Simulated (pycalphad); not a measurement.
Phase fractions of Zr-6.15V (at.%)

Computed with pycalphad from the COST 507 light-alloy database (1999), at 1 atm. These are 1990s assessments: newer ones move some temperatures and phases. Amounts are mole fractions of atoms. Diffusion is slow at the low end, where real alloys seldom reach equilibrium.

```json
[
 {"T (°C)": "1827", "liquid": "1.000", "bcc": "-", "hcp": "-", "V2ZR": "-"},
 {"T (°C)": "1727", "liquid": "0.349", "bcc": "0.651", "hcp": "-", "V2ZR": "-"},
 {"T (°C)": "1627", "liquid": "-", "bcc": "1.000", "hcp": "-", "V2ZR": "-"},
 {"T (°C)": "777", "liquid": "-", "bcc": "-", "hcp": "0.963", "V2ZR": "0.037"},
 {"T (°C)": "677", "liquid": "-", "bcc": "-", "hcp": "?", "V2ZR": "?"},
 {"T (°C)": "577", "liquid": "-", "bcc": "-", "hcp": "?", "V2ZR": "?"},
 {"T (°C)": "477", "liquid": "-", "bcc": "-", "hcp": "0.917", "V2ZR": "0.083"},
 {"T (°C)": "377", "liquid": "-", "bcc": "-", "hcp": "0.912", "V2ZR": "0.088"},
 {"T (°C)": "277", "liquid": "-", "bcc": "-", "hcp": "0.909", "V2ZR": "0.091"}
]
```

### Question
Complete the blanks.

### Answer

- 677, hcp: 0.942
- 677, V2ZR: 0.058
- 577, hcp: 0.927
- 577, V2ZR: 0.073

Database names, with the compositions (at.%) that they take in these runs: V2ZR: V 67 Zr 33.
